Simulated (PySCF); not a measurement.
BeGe2H6. Atoms are numbered in the order given.

```xyz
9

Be     0.0000     0.0000     0.0000
Ge     0.0000     0.0000    -2.2090
H      1.4334    -0.0373    -2.8166
H     -0.7490    -1.2227    -2.8166
H     -0.6844     1.2600    -2.8166
Ge     0.0000     0.0000     2.2090
H      1.4334     0.0373     2.8166
H     -0.7490     1.2227     2.8166
H     -0.6844    -1.2600     2.8166
```
Charge 0, spin multiplicity 1.

Geometry optimised at PBE-D3(BJ)/def2-SVP. The structure was generated by enumeration; whether it is a known compound was not checked.

Computed with TDDFT-PBE/def2-SVPD (PySCF 2.14.0).

Vertical excitations; the highest root listed may be one member of a degenerate set.  State labels are in the subgroup C2.

Task: Estimate the UV-visible absorptions. (Estimate from the structure and the level; the computed values follow.)

Result: 
```
state  symmetry  energy (eV)  λ (nm)      f                                                  main pairs
-----  --------  -----------  ------  -----  ----------------------------------------------------------
S1            B         4.03     307  0.000                                  HOMO→LUMO (degenerate set)
S2            A         4.03     307  0.000                                HOMO→LUMO+1 (degenerate set)
S3            A         5.42     229  0.000                        HOMO−2→LUMO+1 50 %, HOMO−3→LUMO 50 %
S4            B         5.51     225  0.000                        HOMO−4→LUMO+1 50 %, HOMO−5→LUMO 50 %
S5            B         5.55     224  0.000                 HOMO−3→LUMO+1, HOMO−2→LUMO (degenerate set)
S6            A         5.55     224  0.000                 HOMO−3→LUMO, HOMO−2→LUMO+1 (degenerate set)
S7            A         5.58     222  0.003    HOMO−4→LUMO, HOMO−5→LUMO+1, HOMO−1→LUMO (degenerate set)
S8            B         5.58     222  0.003  HOMO−5→LUMO, HOMO−4→LUMO+1, HOMO−1→LUMO+1 (degenerate set)
S9            B         5.68     218  0.001      HOMO→LUMO+2 42 %, HOMO−2→LUMO 28 %, HOMO−3→LUMO+1 28 %
S10           A         5.74     216  0.075      HOMO−1→LUMO 68 %, HOMO−5→LUMO+1 12 %, HOMO−4→LUMO 12 %
T1            B         3.47     357      0                                  HOMO→LUMO (degenerate set)
T2            A         3.47     357      0                                HOMO→LUMO+1 (degenerate set)
T3            A         4.32     287      0                                HOMO−1→LUMO (degenerate set)
T4            B         4.32     287      0                              HOMO−1→LUMO+1 (degenerate set)
```
Triplets are in the Tamm–Dancoff approximation, which puts them higher than full response would, so one can lie above its singlet here.
